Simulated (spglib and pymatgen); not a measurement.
```
ScInNi4
1.0
    0.00000     3.41737     3.41737
    3.41737     0.00000     3.41737
    3.41737     3.41737     0.00000
Sc In Ni
1 1 4
Direct
  0.25000   0.25000   0.25000
  0.00000   0.00000   0.00000
  0.12371   0.62543   0.62543
  0.62543   0.12371   0.62543
  0.62543   0.62543   0.12371
  0.62543   0.62543   0.62543
```

### Question
Give the reciprocal lattice vectors (with 2π) and the volume of the Brillouin zone.

### Answer
rows in 1/Å:
```
-0.9193   0.9193   0.9193
 0.9193  -0.9193   0.9193
 0.9193   0.9193  -0.9193
```

Zone volume 3.108 Å⁻³.

### Question
Reduce the Γ-centred 12×12×12 Monkhorst–Pack mesh by symmetry and time reversal: how many points are left?

### Answer
72 of 1728.

Structure: Materials Project mp-1207011, relaxed with DFT. (spglib and pymatgen; tolerance 0.01 Å.)
